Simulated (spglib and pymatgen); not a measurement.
Space group Cmcm (No. 63); a = 7.467 Å, b = 17.500 Å, c = 11.138 Å, α = β = γ = 90.00°

```
atom  site  symmetry       x       y       z
----  ----  --------  ------  ------  ------
Cs      8f       m..  0.0000  0.3883  0.0541
Cs      4c       m2m  0.0000  0.2349  0.7500
Na      4a     2/m..  0.0000  0.0000  0.0000
Pb      8g       ..m  0.2157  0.0473  0.2500
Pb      8f       m..  0.0000  0.1718  0.1131
```

Problem. Generate every atomic position in the conventional cell.

Solution. 32 atoms, in fractional coordinates:

| atom | x | y | z |
|---|---|---|---|
| Cs | 0.0000 | 0.3883 | 0.0541 |
| Cs | 0.0000 | 0.3883 | 0.4459 |
| Cs | 0.0000 | 0.6117 | 0.5541 |
| Cs | 0.0000 | 0.6117 | 0.9459 |
| Cs | 0.5000 | 0.1117 | 0.5541 |
| Cs | 0.5000 | 0.1117 | 0.9459 |
| Cs | 0.5000 | 0.8883 | 0.0541 |
| Cs | 0.5000 | 0.8883 | 0.4459 |
| Cs | 0.0000 | 0.2349 | 0.7500 |
| Cs | 0.0000 | 0.7651 | 0.2500 |
| Cs | 0.5000 | 0.2651 | 0.2500 |
| Cs | 0.5000 | 0.7349 | 0.7500 |
| Na | 0.0000 | 0.0000 | 0.0000 |
| Na | 0.0000 | 0.0000 | 0.5000 |
| Na | 0.5000 | 0.5000 | 0.0000 |
| Na | 0.5000 | 0.5000 | 0.5000 |
| Pb | 0.2157 | 0.0473 | 0.2500 |
| Pb | 0.2157 | 0.9527 | 0.7500 |
| Pb | 0.2843 | 0.4527 | 0.7500 |
| Pb | 0.2843 | 0.5473 | 0.2500 |
| Pb | 0.7157 | 0.4527 | 0.7500 |
| Pb | 0.7157 | 0.5473 | 0.2500 |
| Pb | 0.7843 | 0.0473 | 0.2500 |
| Pb | 0.7843 | 0.9527 | 0.7500 |
| Pb | 0.0000 | 0.1718 | 0.1131 |
| Pb | 0.0000 | 0.1718 | 0.3869 |
| Pb | 0.0000 | 0.8282 | 0.6131 |
| Pb | 0.0000 | 0.8282 | 0.8869 |
| Pb | 0.5000 | 0.3282 | 0.6131 |
| Pb | 0.5000 | 0.3282 | 0.8869 |
| Pb | 0.5000 | 0.6718 | 0.1131 |
| Pb | 0.5000 | 0.6718 | 0.3869 |

The structure is the DFT-relaxed one (GGA, GGA+U or r2SCAN) of Materials Project entry mp-630851. Analysis: spglib and pymatgen, 0.01 Å.
